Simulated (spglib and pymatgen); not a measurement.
```
Sr3MnRuO7
1.0
   -1.97593     1.97593    10.23264
    1.97593    -1.97593    10.23264
    1.97593     1.97593   -10.23264
Sr Mn Ru O
3 1 1 7
Direct
  0.68620   0.68620   0.00000
  0.31900   0.31900   0.00000
  0.49320   0.49320   0.00000
  0.90000   0.90000   0.00000
  0.09690   0.09690   0.00000
  0.80600   0.80600   0.00000
  0.19540   0.19540   0.00000
  0.90420   0.40420   0.50000
  0.40420   0.90420   0.50000
  0.09760   0.59760   0.50000
  0.59760   0.09760   0.50000
  0.99980   0.99980   0.00000
```

**Question.** Compute the reciprocal basis b1, b2, b3 (a_i·b_j = 2π δ_ij).

**Answer.** rows in 1/Å:
```
0.0000  1.5899  0.3070
1.5899  0.0000  0.3070
1.5899  1.5899  0.0000
```

Zone volume 1.552 Å⁻³.

**Question.** How many irreducible k-points remain of a Γ-centred 16×16×16 mesh, with time reversal?

**Answer.** 349 of 4096.

Coordinates from mp-1218426 of the Materials Project (computed, not measured). Worked out with spglib and pymatgen to 0.01 Å.
